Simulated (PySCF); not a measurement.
C₃H₆O₂, SMILES O(C)/C=C\O, GFN2-xTB optimised geometry.

```
11

C      1.30     1.32     0.01
O      1.79     0.00     0.00
C      0.89    -1.01     0.00
C     -0.44    -1.01     0.00
O     -1.25     0.11     0.00
H      2.17     1.97     0.00
H      0.69     1.52    -0.88
H      0.70     1.52     0.90
H      1.40    -1.96     0.00
H     -0.94    -1.97     0.00
H     -2.17    -0.17     0.03
```

Density from PySCF 2.14.0 with PBE/def2-TZVP at that geometry.

Minimum of the electron density along straight lines between bonded atoms, close to the bond critical point (lines longer than 1.1 times the sum of covalent radii, or with two minima, are not listed):

```csv
bond,length / Å,ρ at the minimum / e bohr⁻³,∇²ρ there / e bohr⁻⁵,position (fraction from the first atom)
C1–O2,1.411,0.258,-0.52,0.36
O2–C3,1.358,0.292,-0.55,0.65
C3–C4,1.330,0.349,-1.02,0.50
C4–O5,1.383,0.277,-0.57,0.35
C1–H6,1.089,0.284,-0.99,0.65
C1–H7,1.092,0.282,-0.98,0.65
C1–H8,1.092,0.282,-0.97,0.65
C3–H9,1.080,0.289,-1.03,0.65
C4–H10,1.081,0.286,-1.00,0.65
O5–H11,0.960,0.364,-2.45,0.80
```
